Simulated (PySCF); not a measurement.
Gas-phase reaction: TaF5 + 5 BrF → TaBr5 + 5 F2

Computed with PySCF and rigid-rotor harmonic-oscillator thermochemistry at 1 bar. † marks an energy on the PBE0/def2-TZVP geometry and frequencies. MP2 and CCSD(T) freeze the core. All species are closed-shell singlets. B3LYP is the form with VWN-RPA correlation. Ta: scalar-relativistic def2 core potential, no spin-orbit coupling. Br: all electrons, no relativistic terms. MP2 isn't extrapolated to the basis-set limit; its ΔH°(298 K) is 1549.4 kJ in def2-SVP and 1605.0 kJ in def2-TZVPP. CCSD(T) isn't extrapolated to the basis-set limit. The harmonic model lacks anharmonicity and excited electronic states, which grow with temperature; levels with a mode under 35 cm⁻¹ are left out. Soft modes under 120 cm⁻¹ make the harmonic entropy rough for TaF5, TaBr5.

ΔH° and ΔS° at 298 K: B3LYP/def2-TZVP† 1668 kJ, -20 J/K; CCSD(T)/def2-SVP† 1522 kJ, -20 J/K; MP2/def2-SVP† 1549 kJ, -20 J/K.

Problem. With the heat capacities included, give log10 K (1 bar) at 600, 1200, 1400, 1600, 1800 K from B3LYP/def2-TZVP†, CCSD(T)/def2-SVP†, MP2/def2-SVP†.

Solution. 
| T (K) | B3LYP/def2-TZVP† | CCSD(T)/def2-SVP† | MP2/def2-SVP† |
|---|---|---|---|
| 600 | -146.2 | -133.5 | -135.9 |
| 1200 | -73.6 | -67.2 | -68.4 |
| 1400 | -63.2 | -57.7 | -58.8 |
| 1600 | -55.4 | -50.6 | -51.5 |
| 1800 | -49.4 | -45.1 | -45.9 |
